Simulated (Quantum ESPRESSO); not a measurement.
## Collinear magnetic orders of LaCo2P2 with Quantum ESPRESSO

Wanted: the moments of LaCo2P2 and the energy of each order that was tried.

Program: Quantum ESPRESSO 7.5. Level of theory: PBEsol; plane waves with GBRV 1.5 PBEsol potentials, no spin-orbit coupling. Results are calculated unless marked as measured.

**What experiment says.**

“Co-existence of short- and long-range magnetic order in LaCo2P2” (2021, arxiv:2107.02560) quotes from earlier work for LaCo2P2, tetragonal ThCr2Si2-type (polycrystalline, earlier study): moment (ordered moment per Co, perpendicular to [001]) 0.44 ± 0.03 μB [Literature value from an earlier neutron study; in-plane direction not resolved by powder …].

### 1. Starting point

It takes space group I4/mmm (No. 139, tetragonal). The conventional cell has a = 3.800 Å, b = 3.800 Å, c = 11.014 Å, α = 90.00°, β = 90.00°, γ = 90.00°. La has 8 P at 3.15 Å and 8 Co at 3.35 Å nearest. Nearest to Co lie 4 P at 2.20 Å and 4 Co at 2.69 Å and 4 La at 3.35 Å. Nearest to P lie 4 Co at 2.20 Å and 4 La at 3.15 Å. Farther neighbours are not listed.

The cell comes from Materials Project 2023-11-01, a database of computed structures, and need not be the stable phase.

### 2. Run 1 (ferro ++)

The signs are those of the starting moments on the seeded atoms, the atoms that are given a moment.

The input, pw.in:

```
&CONTROL
  calculation = 'scf'
  prefix = 'pwscf'
  outdir = './tmp'
  pseudo_dir = './pseudo'
  disk_io = 'nowf'
/
&SYSTEM
  ibrav = 0
  celldm(1) = 8
  nat = 5
  ntyp = 3
  ecutwfc = 40
  ecutrho = 280
  nbnd = 39
  occupations = 'smearing'
  smearing = 'fd'
  degauss = 0.00734986
  nspin = 2
  starting_magnetization(1) = 0
  starting_magnetization(2) = 0.1176
  starting_magnetization(3) = 0
/
&ELECTRONS
  conv_thr = 1d-08
  electron_maxstep = 150
  mixing_beta = 0.3
/
ATOMIC_SPECIES
La    138.9055 la_pbesol_v1.uspp.F.UPF
Co     58.9332 co_pbesol_v1.2.uspp.F.UPF
P      30.9738 p_pbesol_v1.5.uspp.F.UPF
CELL_PARAMETERS alat
  -0.4488546757941    0.4488546757941    1.3008520395518
   0.4488546757941   -0.4488546757941    1.3008520395518
   0.4488546757941    0.4488546757941   -1.3008520395518
ATOMIC_POSITIONS crystal
La      0.0000000000    0.0000000000    0.0000000000
Co      0.7500000000    0.2500000000    0.5000000000
Co      0.2500000000    0.7500000000    0.5000000000
P       0.3503490900    0.3503490900    0.0000000000
P       0.6496509100    0.6496509100    0.0000000000
K_POINTS automatic
14 14 14 0 0 0
```

Launch:

```
> OMP_NUM_THREADS=1 mpirun -n 4 pw.x -nk 4 -in pw.in > pw.out
```

Output:

```text
Program PWSCF v.7.5 starts

     Message from routine setup:
     using ibrav=0 with symmetry is DISCOURAGED, use correct ibrav instead

     K-points division:     npool     =       4
     Subspace diagonalization in iterative solution of the eigenvalue problem:

     G-vector sticks info
     --------------------
     sticks:   dense  smooth     PW     G-vecs:    dense   smooth      PW
     Sum        2353    1353    485                42319    18365    4009

     Using Slab Decomposition

     bravais-lattice index     =            0
     lattice parameter (alat)  =       8.0000  a.u.
     unit-cell volume          =     536.7467 (a.u.)^3
     number of atoms/cell      =            5
     number of atomic types    =            3
     number of electrons       =        55.00
     number of Kohn-Sham states=           39
     kinetic-energy cutoff     =      40.0000  Ry
     charge density cutoff     =     280.0000  Ry
     scf convergence threshold =      1.0E-08
     mixing beta               =       0.3000
     number of iterations used =            8  plain     mixing
     Exchange-correlation= SLA  PW   PSX  PSC
                           (   1   4  10   8   0   0   0)

     celldm(1)=   8.000000  celldm(2)=   0.000000  celldm(3)=   0.000000
     celldm(4)=   0.000000  celldm(5)=   0.000000  celldm(6)=   0.000000

     crystal axes: (cart. coord. in units of alat)
               a(1) = (  -0.448855   0.448855   1.300852 )
               a(2) = (   0.448855  -0.448855   1.300852 )
               a(3) = (   0.448855   0.448855  -1.300852 )

     reciprocal axes: (cart. coord. in units 2 pi/alat)
               b(1) = ( -0.000000  1.113946  0.384363 )
               b(2) = (  1.113946 -0.000000  0.384363 )
               b(3) = (  1.113946  1.113946  0.000000 )

     PseudoPot. # 1 for La read from file:
     la_pbesol_v1.uspp.F.UPF
     Pseudo is Ultrasoft + core correction, Zval = 11.0
     Generated by new atomic code, or converted to UPF format
     Using radial grid of  995 points,  8 beta functions with:
                l(1) =   0
                l(2) =   0
                l(3) =   1
                l(4) =   1
                l(5) =   2
                l(6) =   2
                l(7) =   3
                l(8) =   3
     Q(r) pseudized with  8 coefficients,  rinner =    1.700   1.700   1.700
                                                       1.700   1.700   1.700
                                                       1.700

     PseudoPot. # 2 for Co read from file:
     co_pbesol_v1.2.uspp.F.UPF
     Pseudo is Ultrasoft + core correction, Zval = 17.0
     Generated by new atomic code, or converted to UPF format
     Using radial grid of  863 points,  6 beta functions with:
                l(1) =   0
                l(2) =   0
                l(3) =   1
                l(4) =   1
                l(5) =   2
                l(6) =   2
     Q(r) pseudized with  8 coefficients,  rinner =    1.200   1.200   1.200
                                                       1.200   1.200

     PseudoPot. # 3 for P  read from file:
     p_pbesol_v1.5.uspp.F.UPF
     Pseudo is Ultrasoft + core correction, Zval =  5.0
     Generated by new atomic code, or converted to UPF format
     Using radial grid of  903 points,  6 beta functions with:
                l(1) =   0
                l(2) =   0
                l(3) =   1
                l(4) =   1
                l(5) =   2
                l(6) =   2
     Q(r) pseudized with  8 coefficients,  rinner =    1.300   1.300   1.300
                                                       1.300   1.300

     atomic species   valence    mass     pseudopotential
     La               11.00   138.90550     La( 1.00)
     Co               17.00    58.93320     Co( 1.00)
     P                 5.00    30.97380     P ( 1.00)

     Starting magnetic structure
     atomic species   magnetization
     La              0.000
     Co              0.118
     P               0.000

     16 Sym. Ops., with inversion, found

   Cartesian axes

     site n.     atom                  positions (alat units)
         1        La     tau(   1) = (   0.0000000   0.0000000   0.0000000  )
         2        Co     tau(   2) = (   0.0000000   0.4488547   0.6504260  )
         3        Co     tau(   3) = (   0.4488547   0.0000000   0.6504260  )
         4        P      tau(   4) = (   0.0000000   0.0000000   0.9115047  )
         5        P      tau(   5) = (  -0.0000000  -0.0000000   1.6901994  )

     number of k points=   244  Fermi-Dirac smearing, width (Ry)=  0.0073

     Number of k-points >= 100: set verbosity='high' to print them.

     Dense  grid:    42319 G-vectors     FFT dimensions: (  64,  64,  64)

     Smooth grid:    18365 G-vectors     FFT dimensions: (  48,  48,  48)

     Check: negative core charge=   -0.000019
     Generating pointlists ...
     new r_m :   0.3072 (alat units)  2.4574 (a.u.) for type    1
     new r_m :   0.2142 (alat units)  1.7136 (a.u.) for type    2
     new r_m :   0.2142 (alat units)  1.7136 (a.u.) for type    3

     Initial potential from superposition of free atoms

     starting charge      52.9703, renormalised to      55.0000

     negative rho (up, down):  3.958E-02 3.959E-02
     Starting wfcs are   54 randomized atomic wfcs

     Self-consistent Calculation

     iteration #  1     ecut=    40.00 Ry     beta= 0.30
     Davidson diagonalization with overlap
     ethr =  1.00E-02,  avg # of iterations =  3.2

     negative rho (up, down):  1.532E-02 1.299E-02

     total energy              =    -717.73158574 Ry
     estimated scf accuracy    <      30.96237006 Ry

     total magnetization       =     1.92 Bohr mag/cell
     absolute magnetization    =     2.51 Bohr mag/cell

     iteration #  2     ecut=    40.00 Ry     beta= 0.30
     Davidson diagonalization with overlap
     ethr =  1.00E-02,  avg # of iterations =  4.5

     negative rho (up, down):  1.734E-02 1.515E-02

     total energy              =    -729.27867104 Ry
     estimated scf accuracy    <      41.42807561 Ry

     total magnetization       =     0.12 Bohr mag/cell
     absolute magnetization    =     0.20 Bohr mag/cell

     iteration #  3     ecut=    40.00 Ry     beta= 0.30
     Davidson diagonalization with overlap
     ethr =  1.00E-02,  avg # of iterations =  2.0

     negative rho (up, down):  2.036E-02 1.844E-02

     total energy              =    -729.20877003 Ry
     estimated scf accuracy    <       8.83188198 Ry

     total magnetization       =     0.44 Bohr mag/cell
     absolute magnetization    =     0.55 Bohr mag/cell

     [... further iterations left out ...]

     iteration # 17     ecut=    40.00 Ry     beta= 0.30
     Davidson diagonalization with overlap
     ethr =  3.95E-09,  avg # of iterations =  2.9

     negative rho (up, down):  2.591E-02 2.619E-02

     total energy              =    -730.08247607 Ry
     estimated scf accuracy    <       0.00000197 Ry

     total magnetization       =     0.97 Bohr mag/cell
     absolute magnetization    =     1.07 Bohr mag/cell

     iteration # 18     ecut=    40.00 Ry     beta= 0.30
     Davidson diagonalization with overlap
     ethr =  3.58E-09,  avg # of iterations =  1.7

     negative rho (up, down):  2.590E-02 2.617E-02

     total energy              =    -730.08247635 Ry
     estimated scf accuracy    <       0.00000044 Ry

     total magnetization       =     0.96 Bohr mag/cell
     absolute magnetization    =     1.06 Bohr mag/cell

     iteration # 19     ecut=    40.00 Ry     beta= 0.30
     Davidson diagonalization with overlap
     ethr =  8.00E-10,  avg # of iterations =  2.9

     negative rho (up, down):  2.590E-02 2.617E-02

     total energy              =    -730.08247646 Ry
     estimated scf accuracy    <       0.00000003 Ry

     total magnetization       =     0.96 Bohr mag/cell
     absolute magnetization    =     1.06 Bohr mag/cell

     iteration # 20     ecut=    40.00 Ry     beta= 0.30
     Davidson diagonalization with overlap
     ethr =  5.62E-11,  avg # of iterations =  4.5

     negative rho (up, down):  2.591E-02 2.617E-02

     Magnetic moment per site  (integrated on atomic sphere of radius R)
     atom   1 (R=0.307)  charge=  8.3854  magn=  0.0115
     atom   2 (R=0.214)  charge= 15.0448  magn=  0.4629
     atom   3 (R=0.214)  charge= 15.0448  magn=  0.4629
     atom   4 (R=0.214)  charge=  2.4758  magn=  0.0042
     atom   5 (R=0.214)  charge=  2.4758  magn=  0.0042

     End of self-consistent calculation

     Number of k-points >= 100: set verbosity='high' to print the bands.

     the Fermi energy is    14.2859 ev

!    total energy              =    -730.08247647 Ry
     estimated scf accuracy    <          6.0E-09 Ry
     smearing contrib. (-TS)   =      -0.00925316 Ry
     internal energy E=F+TS    =    -730.07322332 Ry

     The total energy is F=E-TS. E is the sum of the following terms:
     one-electron contribution =    -530.05002027 Ry
     hartree contribution      =     295.02483616 Ry
     xc contribution           =    -125.76593965 Ry
     ewald contribution        =    -369.28209956 Ry

     total magnetization       =     0.96 Bohr mag/cell
     absolute magnetization    =     1.06 Bohr mag/cell

     convergence has been achieved in  20 iterations

=------------------------------------------------------------------------------=
   JOB DONE.
=------------------------------------------------------------------------------=
```

It took 25 min on 4 MPI ranks of Intel Xeon at 2.50GHz (Skylake/Cascade Lake), shared host; peak memory 1.6 GiB.

Spin moment in the atom's sphere by atom:

```tsv
atom	spin moment in the atom's sphere (μB)
La1	0.011
Co2	0.463
Co3	0.463
P4	0.004
P5	0.004
```

Read from the output:

- smearing term TS: 0.1259 eV
- magnetization: 0.961 μB
- absolute magnetization: 1.06 μB
- final state: ferromagnetic

### 3. Start 2: antiferro +−

pw.in, as its differences from that of step 2:

```diff
@@ -11,6 +11,6 @@
   nat = 5
-  ntyp = 3
+  ntyp = 4
   ecutwfc = 40
   ecutrho = 280
-  nbnd = 39
+  nbnd = 37
   occupations = 'smearing'
@@ -21,3 +21,4 @@
   starting_magnetization(2) = 0.1176
-  starting_magnetization(3) = 0
+  starting_magnetization(3) = -0.1176
+  starting_magnetization(4) = 0
 /
@@ -30,3 +31,4 @@
 La    138.9055 la_pbesol_v1.uspp.F.UPF
-Co     58.9332 co_pbesol_v1.2.uspp.F.UPF
+Co1    58.9332 co_pbesol_v1.2.uspp.F.UPF
+Co2    58.9332 co_pbesol_v1.2.uspp.F.UPF
 P      30.9738 p_pbesol_v1.5.uspp.F.UPF
@@ -38,4 +40,4 @@
 La      0.0000000000    0.0000000000    0.0000000000
-Co      0.7500000000    0.2500000000    0.5000000000
-Co      0.2500000000    0.7500000000    0.5000000000
+Co1     0.7500000000    0.2500000000    0.5000000000
+Co2     0.2500000000    0.7500000000    0.5000000000
 P       0.3503490900    0.3503490900    0.0000000000
```

Output:

```text
[banner, memory and clock lines left out]
Program PWSCF v.7.5 starts

     Message from routine setup:
     using ibrav=0 with symmetry is DISCOURAGED, use correct ibrav instead

     bravais-lattice index     =            0
     lattice parameter (alat)  =       8.0000  a.u.
     unit-cell volume          =     536.7467 (a.u.)^3
     number of atoms/cell      =            5
     number of atomic types    =            4
     number of electrons       =        55.00
     number of Kohn-Sham states=           37
     kinetic-energy cutoff     =      40.0000  Ry
     charge density cutoff     =     280.0000  Ry
     scf convergence threshold =      1.0E-08
     mixing beta               =       0.3000
     number of iterations used =            8  plain     mixing
     Exchange-correlation= SLA  PW   PSX  PSC
                           (   1   4  10   8   0   0   0)

     celldm(1)=   8.000000  celldm(2)=   0.000000  celldm(3)=   0.000000
     celldm(4)=   0.000000  celldm(5)=   0.000000  celldm(6)=   0.000000

     crystal axes: (cart. coord. in units of alat)
               a(1) = (  -0.448855   0.448855   1.300852 )
               a(2) = (   0.448855  -0.448855   1.300852 )
               a(3) = (   0.448855   0.448855  -1.300852 )

     reciprocal axes: (cart. coord. in units 2 pi/alat)
               b(1) = ( -0.000000  1.113946  0.384363 )
               b(2) = (  1.113946 -0.000000  0.384363 )
               b(3) = (  1.113946  1.113946  0.000000 )

     PseudoPot. # 1 for La read from file:
     la_pbesol_v1.uspp.F.UPF
     Pseudo is Ultrasoft + core correction, Zval = 11.0

     PseudoPot. # 2 for Co read from file:
     co_pbesol_v1.2.uspp.F.UPF
     Pseudo is Ultrasoft + core correction, Zval = 17.0

     PseudoPot. # 3 for Co read from file:
     co_pbesol_v1.2.uspp.F.UPF
     Pseudo is Ultrasoft + core correction, Zval = 17.0

     PseudoPot. # 4 for P  read from file:
     p_pbesol_v1.5.uspp.F.UPF
     Pseudo is Ultrasoft + core correction, Zval =  5.0

     atomic species   valence    mass     pseudopotential
     La               11.00   138.90550     La( 1.00)
     Co1              17.00    58.93320     Co( 1.00)
     Co2              17.00    58.93320     Co( 1.00)
     P                 5.00    30.97380     P ( 1.00)

     Starting magnetic structure
     atomic species   magnetization
     La              0.000
     Co1             0.118
     Co2            -0.118
     P               0.000

      8 Sym. Ops. (no inversion) found

   Cartesian axes

     site n.     atom                  positions (alat units)
         1        La     tau(   1) = (   0.0000000   0.0000000   0.0000000  )
         2        Co1    tau(   2) = (   0.0000000   0.4488547   0.6504260  )
         3        Co2    tau(   3) = (   0.4488547   0.0000000   0.6504260  )
         4        P      tau(   4) = (   0.0000000   0.0000000   0.9115047  )
         5        P      tau(   5) = (  -0.0000000  -0.0000000   1.6901994  )

     number of k points=   244  Fermi-Dirac smearing, width (Ry)=  0.0073

     Number of k-points >= 100: set verbosity='high' to print them.

     Dense  grid:    42319 G-vectors     FFT dimensions: (  64,  64,  64)

     Smooth grid:    18365 G-vectors     FFT dimensions: (  48,  48,  48)

     Check: negative core charge=   -0.000019
     Generating pointlists ...
     new r_m :   0.3072 (alat units)  2.4574 (a.u.) for type    1
     new r_m :   0.2142 (alat units)  1.7136 (a.u.) for type    2
     new r_m :   0.2142 (alat units)  1.7136 (a.u.) for type    3
     new r_m :   0.2142 (alat units)  1.7136 (a.u.) for type    4

     Initial potential from superposition of free atoms

     starting charge      52.9703, renormalised to      55.0000

     negative rho (up, down):  3.959E-02 3.959E-02
     Starting wfcs are   54 randomized atomic wfcs

     Self-consistent Calculation

     iteration #  1     ecut=    40.00 Ry     beta= 0.30
     Davidson diagonalization with overlap
     ethr =  1.00E-02,  avg # of iterations =  3.3

     negative rho (up, down):  1.153E-02 1.153E-02

     total energy              =    -716.86355444 Ry
     estimated scf accuracy    <      32.65482265 Ry

     total magnetization       =     0.00 Bohr mag/cell
     absolute magnetization    =     2.57 Bohr mag/cell

     iteration #  2     ecut=    40.00 Ry     beta= 0.30
     Davidson diagonalization with overlap
     ethr =  1.00E-02,  avg # of iterations =  4.7

     negative rho (up, down):  1.375E-02 1.375E-02

     total energy              =    -729.40765235 Ry
     estimated scf accuracy    <      43.20660052 Ry

     total magnetization       =     0.00 Bohr mag/cell
     absolute magnetization    =     0.20 Bohr mag/cell

     [... further iterations left out ...]

     iteration # 30     ecut=    40.00 Ry     beta= 0.30
     Davidson diagonalization with overlap
     ethr =  1.51E-10,  avg # of iterations =  1.6

     negative rho (up, down):  2.595E-02 2.595E-02

     total energy              =    -730.08121195 Ry
     estimated scf accuracy    <       0.00000001 Ry

     total magnetization       =     0.00 Bohr mag/cell
     absolute magnetization    =     0.00 Bohr mag/cell

     iteration # 31     ecut=    40.00 Ry     beta= 0.30
     Davidson diagonalization with overlap
     ethr =  2.15E-11,  avg # of iterations =  4.8

     negative rho (up, down):  2.595E-02 2.595E-02

     Magnetic moment per site  (integrated on atomic sphere of radius R)
     atom   1 (R=0.307)  charge=  8.3858  magn= -0.0000
     atom   2 (R=0.214)  charge= 15.0468  magn=  0.0001
     atom   3 (R=0.214)  charge= 15.0468  magn=  0.0001
     atom   4 (R=0.214)  charge=  2.4747  magn= -0.0000
     atom   5 (R=0.214)  charge=  2.4747  magn= -0.0000

     End of self-consistent calculation

     Number of k-points >= 100: set verbosity='high' to print the bands.

     the Fermi energy is    14.3084 ev

!    total energy              =    -730.08121195 Ry
     estimated scf accuracy    <          3.2E-09 Ry
     smearing contrib. (-TS)   =      -0.01249289 Ry
     internal energy E=F+TS    =    -730.06871907 Ry

     The total energy is F=E-TS. E is the sum of the following terms:
     one-electron contribution =    -530.07786689 Ry
     hartree contribution      =     295.04620889 Ry
     xc contribution           =    -125.75496150 Ry
     ewald contribution        =    -369.28209956 Ry

     total magnetization       =     0.00 Bohr mag/cell
     absolute magnetization    =     0.00 Bohr mag/cell

     convergence has been achieved in  31 iterations
```

Wall time 32 min (4 MPI ranks); peak memory 1.6 GiB.

Spin moment in the atom's sphere by atom:

```tsv
atom	spin moment in the atom's sphere (μB)
La1	0.0000
Co2	0.0001
Co3	0.0001
P4	0.0000
P5	0.0000
```

This step gave:

* smearing term TS: 0.1700 eV
* magnetization: 0 μB
* absolute magnetization: 0 μB
* final state: non-magnetic

### 4. Ranking

An order is kept where moments of 0.15 μB or more survive with the typed signs; meshes match where a doubled cell samples the same k points as the first cell.

Orders:

```tsv
start	final state	typed order kept	energy over the lowest (meV a seeded atom)	largest site moment (μB)	net moment (μB a cell of the first run)	mesh matched	CPU time (s)
ferro ++	ferromagnetic	yes	0	0.4629	0.9613	yes	5970
antiferro +-	non-magnetic	no	8.602	0	0	yes	7734
```

### 5. Summary of results

| Item | Value |
| --- | --- |
| lowest state found | ferromagnetic (from ferro ++) |
| largest site moment | 0.463 μB |
| state without moments | 8.60 meV a seeded atom higher |

**Reading.** At this level spin polarisation gains little. 1 start lost its moments. Only these 2 starts were compared; other wavevectors, canted and longer-period orders were not. A computed site moment is spin alone and hangs on the region that is counted: the program's spheres do not touch and miss the tail of the moment. Measured moments hold any orbital part as well, and belong to the order of the sample, which need not be the order of this run. Energies are free energies at an electronic temperature of 1160 K, which lowers moments and differences where the moments are itinerant.

Computed beside measured:

| quantity | measured | in the sphere |
| --- | --- | --- |
| moment (Co) (μB) | 0.44 | 0.46 (+5.2 %) |

Measured values from arxiv:2107.02560 (2021).

How well it matches: The moment is off by +5.2 %. No cell relaxation is part of this session.

[Logs and program files are shortened in this print: banners, set-up blocks, solver, clock and traceback lines can be left out without a mark of their own.]

[Logs are printed without paths, hosts, clocks, repeated set-up lines and the standing remarks that a program may print on its own settings, such as how far it seeks lower states.]

[Hosts, paths, dates, database ids (printed as entryN), source tags and the programs' standing remarks are cut or masked in the printed files.]

[Where a cell is said to come from a database of computed structures, the database is the Materials Project.]
